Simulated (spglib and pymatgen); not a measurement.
**ZrVFe structure problem**

ZrVFe: orthorhombic, a = 8.3883 Å, b = 5.1323 Å, c = 8.7673 Å, α = 90.00°, β = 90.00°, γ = 90.00°.

Task: Give the spacings of the planes (-1 3 -2) and (2 3 -1) and the angle between them.

Result: d(-1 3 -2) = 1.566 Å, d(2 3 -1) = 1.559 Å, angle between normals 34.1°; both lie in the zone [3 -5 -9].

Task: Compute d for (-1 1 2) and (-1 3 2) and their interplanar angle.

Result: d(-1 1 2) = 3.098 Å, d(-1 3 2) = 1.566 Å, angle between normals 29.1°; both lie in the zone [-2 0 -1].

Task: Compute d for (-2 3 0) and (001) and their interplanar angle.

Result: d(-2 3 0) = 1.584 Å, d(001) = 8.767 Å, angle between normals 90.0°; both lie in the zone [320].

Structure: Materials Project mp-1215261, relaxed with DFT. Analysis: spglib and pymatgen, 0.01 Å.
